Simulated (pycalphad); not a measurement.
# Effect of Cr content in Al-Cu-Cr

CALPHAD calculation (pycalphad, COST 507 light-alloy database (1999)), 1 atm. These are 1990s assessments: newer ones move some temperatures and phases. Not assessed as a whole: an extrapolation from subsystems, which can miss ternary compounds. Amounts are mole fractions of atoms.

```csv
alloy,liquidus (°C),first solid,solidus (°C),phases at 297 °C
Al-5.33Cu-5.41Cr (at.%),[?],AL4CR,548,[?]
Al-5.33Cu-10.83Cr (at.%),998,AL4CR,548,"AL13CR2 0.81, ALCU_THETA 0.16, fcc 0.03"
Al-5.33Cu-16.24Cr (at.%),1087,AL9CR4_H,591,"AL4CR 0.72, ALCU_THETA 0.16, AL11CR2 0.12"
```

Question: Fill in the missing entries.

Answer: 
- Al-5.33Cu-5.41Cr (at.%), liquidus (°C): 933
- Al-5.33Cu-5.41Cr (at.%), phases at 297 °C: fcc 0.44, AL13CR2 0.41, ALCU_THETA 0.16

Database names, with the compositions (at.%) that they take in these runs: AL4CR: Al 80 Cr 20; AL11CR2: Al 85 Cr 15; AL13CR2: Al 87 Cr 13; ALCU_THETA: Al 67 Cu 32.
